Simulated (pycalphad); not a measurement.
Computed with pycalphad from the COST 507 light-alloy database (1999), at 1 atm. The data set is of 1999 and partly superseded. Kinetics are ignored, which matters at the lower temperatures.

Molar enthalpy of Ti-0.06Al (at.%) in equilibrium (SER reference):

| T (°C) | H (kJ/mol) | phases |
|---|---|---|
| 1827 | 77.26 | liquid |
| 1752 | 73.79 | liquid |
| 1677 | 70.32 | liquid |
| 1602 | 53.29 | bcc |
| 1527 | 50.57 | bcc |
| 1452 | 47.94 | bcc |
| 1377 | 45.38 | bcc |
| 1302 | 42.89 | bcc |
| 1227 | 40.47 | bcc |
| 1152 | 38.10 | bcc |
| 1077 | 35.79 | bcc |
| 1002 | 33.52 | bcc |
| 927 | 31.29 | bcc |
| 852 | 24.76 | hcp |
| 777 | 22.24 | hcp |
| 702 | 19.76 | hcp |
| 627 | 17.34 | hcp |
| 552 | 14.98 | hcp |
| 477 | 12.66 | hcp |
| 402 | 10.40 | hcp |
| 327 | 8.19 | hcp |
| 252 | 6.03 | hcp |

Cooling from 1677 °C to 1602 °C, across the freezing range, releases 17.0 kJ/mol, or 356 J/g. The slope is 46 J/(mol K) in the liquid and 36 J/(mol K) just below the solidus, where it includes any heat of precipitation. Liquidus 1668 °C, solidus 1668 °C. Changes were sought between steps of 75 K, so a narrower field can be missed.
